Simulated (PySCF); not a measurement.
Gas-phase reaction: BHCl2 + BH + 2 H ⇌ 2 BH2Cl

Computed with PySCF (xtb for GFN2) and rigid-rotor harmonic-oscillator thermochemistry at 1 bar. † marks an energy on the PBE0/def2-TZVP geometry and frequencies; other levels use their own. CCSD(T) freezes the core. 6-31G* has spherical d functions here. Open shells (unrestricted): H (multiplicity 2); the rest are closed-shell singlets. GFN2 has no spin-polarisation term. B3LYP is the form with VWN-RPA correlation. BH2Cl: computed as isolated molecules; such fragments, hydroxides, amides, oligomers or adducts are transient or little studied in the gas. CCSD(T) isn't extrapolated to the basis-set limit.

```
level               ΔH°(298 K), kJ
------------------  --------------
B3LYP/6-31G*                   ___
BLYP/def2-TZVP†               -795
CCSD(T)/def2-SVP†              ___
GFN2-xTB                     -1008
PBE/def2-SVP                  -792
PBE/def2-TZVP†                -793
PBE0/def2-TZVP                 ___
r2SCAN/def2-TZVP†             -813
LDA/def2-TZVP†                -863
ωB97M-V/def2-TZVP†            -792
ωB97X-V/def2-TZVP†             ___
```

Q: Fill in the missing entries.

A: 
- B3LYP/6-31G*, ΔH°(298 K), kJ: -821
- CCSD(T)/def2-SVP†, ΔH°(298 K), kJ: -759
- PBE0/def2-TZVP, ΔH°(298 K), kJ: -797
- ωB97X-V/def2-TZVP†, ΔH°(298 K), kJ: -800
